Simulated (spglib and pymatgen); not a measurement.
Simulated powder pattern, Cu Kα1, λ = 1.54056 Å (kinematic, ideal powder, no thermal factors, no anomalous dispersion; the 14 strongest lines at most, above 1 %, up to 2θ = 90°):

```tsv
2θ (°)	I/Imax (%)
13.80	56
17.14	83
18.57	88
22.07	38
24.88	36
25.37	65
30.37	100
30.54	64
35.23	72
39.62	35
40.33	29
45.51	44
46.87	54
50.85	28
```

### Question
Which structure gives this pattern?
A) Na2Nd2Ti3O10, I4/mmm (No. 139), a = b = 3.8510 Å, c = 28.7714 Å, α = β = γ = 90.00°
B) NaNd(CO3)2, Pmc2₁ (No. 26), a = 5.1695 Å, b = 6.4102 Å, c = 7.1528 Å, α = β = γ = 90.00°
C) NaLa(CO3)2, Pmc2₁ (No. 26), a = 5.2156 Å, b = 6.5042 Å, c = 7.2839 Å, α = β = γ = 90.00°
D) NaCe(CO3)2, Pmc2₁ (No. 26), a = 5.1996 Å, b = 6.4493 Å, c = 7.1993 Å, α = β = γ = 90.00°

### Answer
B, NaNd(CO3)2, Pmc2₁ (No. 26), a = 5.1695 Å, b = 6.4102 Å, c = 7.1528 Å, α = β = γ = 90.00°

Other candidates: NaLa(CO3)2, DFT-relaxed, Materials Project mp-559868; Na2Nd2Ti3O10, DFT-relaxed, Materials Project mp-6119; NaCe(CO3)2, DFT-relaxed, Materials Project mp-1210295.

Coordinates from mp-1210138 of the Materials Project (computed, not measured). Analysis: spglib and pymatgen, 0.01 Å.
